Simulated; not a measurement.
A geometry optimisation was started from the structure below. [Si(Me)3(OH)]+ (intended: bonds 9 C–H, 3 C–Si, 1 H–O, 1 O–Si), torsions set: C1-Si2-C3-H9 = 90 deg, C1-Si2-C4-H12 = 120 deg.

```xyz
15

C     -0.2373     1.2531    -1.2864
Si    -0.1840     0.0836     0.2203
C     -0.9843    -1.5927    -0.1691
C      1.6260    -0.1186     0.7890
O     -1.1118     0.6673     1.4390
H      0.3190     0.8518    -2.1266
H      0.1857     2.2267    -1.0530
H     -1.2594     1.4128    -1.6178
H     -0.2506    -2.2916    -0.5572
H     -1.7742    -1.4961    -0.9066
H     -1.4152    -2.0333     0.7240
H      1.7655     0.2144     1.8118
H      1.9482    -1.1555     0.7390
H      2.2970     0.4617     0.1621
H     -0.9242     1.5165     1.8319
```
Charge +1, spin multiplicity 2.

Q: Does this structure survive relaxation with PBE0/def2-TZVP, unrestricted as run, and what comes out?

A: After 26 energy evaluations the energy has fallen by 74.7 kJ/mol and the intended bonds are there. The end point (C1): minimum. The set torsions now read 61, 62°.

Final geometry:
```xyz
15

C     -0.2144     1.2875    -1.3235
Si    -0.1755    -0.0785     0.4013
C     -0.9677    -1.5519    -0.3540
C      1.6090    -0.0571     0.8431
O     -1.1990     0.7031     1.3635
H      0.3904     0.6993    -2.0096
H      0.2460     2.1653    -0.8780
H     -1.2860     1.3229    -1.4982
H     -0.3991    -1.9311    -1.2045
H     -1.9964    -1.3476    -0.6542
H     -0.9880    -2.3282     0.4217
H      1.9616     0.9352     1.1302
H      1.7411    -0.7274     1.7020
H      2.2258    -0.4344     0.0248
H     -0.9473     1.3429     2.0358
```

At the end point <S²> = 0.75. Bonds are judged by distance (1.2 times the sum of covalent radii, 1.32 for bridging hydrogen, 1.5 where pieces are held stiffly; atoms across a flat four-ring of two O, N, S or halogen bridges, and doubly bridged s-block atoms, are not joined).
